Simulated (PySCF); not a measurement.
Metal–ligand bonds in Zn(NH2)1–Y. Isolated molecules, 0 K electronic values unless said otherwise. One relaxed conformer stands for each flexible species; it need not be the lowest. Multiplicities are imposed; where one is given, others were not computed. Strings in code marks are SMILES.

Quantity: electronic energy of homolysis of the metal–ligand bond (relaxed doublet parts, no counterpoise, zero-point or spin–orbit term), in eV. HF references are unrestricted for open shells and restricted for singlets.

Level 1: B3LYP/6-31G* (LANL2DZ on Zn) // TPSS-D3(BJ)/def2-SVP (PySCF)
Level 2: PBE/6-31G* (LANL2DZ on Zn) // TPSS-D3(BJ)/def2-SVP (PySCF)
Level 3: frozen-core MP2/6-31G* (LANL2DZ on Zn) // TPSS-D3(BJ)/def2-SVP (PySCF)
Level 4: HF/3-21G // TPSS-D3(BJ)/def2-SVP (PySCF)

```json
[
 {"species": "Cl: [Zn(NH2)(Cl)]", "level 1": "4.05", "level 2": "4.18", "level 3": "4.21", "level 4": "3.78"},
 {"species": "Br: [Zn(NH2)(Br)]", "level 1": "3.74", "level 2": "3.85", "level 3": "4.01", "level 4": "3.37"},
 {"species": "F: [Zn(NH2)(F)]", "level 1": "4.99", "level 2": "5.21", "level 3": "5.41", "level 4": "4.10"}
]
```
